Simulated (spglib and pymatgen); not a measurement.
# Na4BeAlSi4ClO12: a form to analyse

Space group I-4 (No. 82); a = 8.731 Å, b = 8.731 Å, c = 8.959 Å, α = 90.00°, β = 90.00°, γ = 90.00°

```
atom  site  symmetry       x       y       z
----  ----  --------  ------  ------  ------
Na      8g         1  0.1562  0.1973  0.1812
Be      2c      -4..  0.0000  0.5000  0.2500
Al      2d      -4..  0.5000  0.0000  0.2500
Si      8g         1  0.0129  0.2535  0.4955
Cl      2a      -4..  0.0000  0.0000  0.0000
O       8g         1  0.1525  0.4615  0.1495
O       8g         1  0.1506  0.1339  0.4421
O       8g         1  0.4243  0.1483  0.1379
```

Which reflections appear in the electron diffraction pattern down [101]?

one of each Friedel pair, out to 0.64 1/Å (kinematic intensities, thin crystal, no double diffraction; above 0.5 % of the strongest):

```tsv
hkl	g (1/Å)	d (Å)	I (%)
1 0 -1	0.160	6.253	29
020	0.229	4.366	10
1 2 -1	0.279	3.580	97
1 -2 -1	0.279	3.580	100
2 2 -2	0.393	2.542	75
2 -2 -2	0.393	2.542	75
040	0.458	2.183	8.7
3 0 -3	0.480	2.084	54
1 4 -1	0.485	2.061	34
1 -4 -1	0.485	2.061	25
3 2 -3	0.532	1.881	27
3 -2 -3	0.532	1.881	5.7
2 4 -2	0.559	1.790	0.8
2 -4 -2	0.559	1.790	14
4 0 -4	0.640	1.563	54
```

The structure is the DFT-relaxed one (GGA, GGA+U or r2SCAN) of Materials Project entry mp-23151. Worked out with spglib and pymatgen to 0.01 Å.
